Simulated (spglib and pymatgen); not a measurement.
```cif
data_Ag3Er3Mg3
_chemical_formula_sum 'Er3 Mg3 Ag3'
_space_group_name_H-M_alt 'P-62m'
_space_group_IT_number 189
_space_group_name_Hall 'P -6 -2'
_cell_length_a 7.49516
_cell_length_b 7.49516
_cell_length_c 4.20257
_cell_angle_alpha 90.000
_cell_angle_beta 90.000
_cell_angle_gamma 120.000
loop_
_atom_site_label
_atom_site_type_symbol
_atom_site_symmetry_multiplicity
_atom_site_Wyckoff_symbol
_atom_site_fract_x
_atom_site_fract_y
_atom_site_fract_z
_atom_site_occupancy
Er1 Er 3 g 0.41409 0.41409 0.50000 1
Mg1 Mg 3 f 0.00000 0.24306 0.00000 1
Ag1 Ag 2 c 0.33333 0.66667 0.00000 1
Ag2 Ag 1 b 0.00000 0.00000 0.50000 1
```

Problem. Describe the stacking of atomic layers parallel to (101) and the surface mesh of an ideal cut.

Solution. Surface mesh 7.495 Å × 8.593 Å, angle 115.9°, area 57.96 Å². The stacking repeats (up to a lateral shift) every 3.528 Å. Layers (atoms within 0.1 Å grouped), per mesh:

```json
[
 {"layer": "1", "height (Å)": "0.00", "atoms": "Ag Er", "gap to next (Å)": "0.59"},
 {"layer": "2", "height (Å)": "0.59", "atoms": "Ag", "gap to next (Å)": "0.32"},
 {"layer": "3", "height (Å)": "0.91", "atoms": "Mg", "gap to next (Å)": "0.55"},
 {"layer": "4", "height (Å)": "1.46", "atoms": "Er", "gap to next (Å)": "0.30"},
 {"layer": "5", "height (Å)": "1.76", "atoms": "Mg", "gap to next (Å)": "0.30"},
 {"layer": "6", "height (Å)": "2.07", "atoms": "Er", "gap to next (Å)": "0.55"},
 {"layer": "7", "height (Å)": "2.62", "atoms": "Mg", "gap to next (Å)": "0.32"},
 {"layer": "8", "height (Å)": "2.94", "atoms": "Ag", "gap to next (Å)": "0.59"}
]
```

The structure is the DFT-relaxed one (GGA, GGA+U or r2SCAN) of Materials Project entry mp-1079097. Worked out with spglib and pymatgen to 0.01 Å.
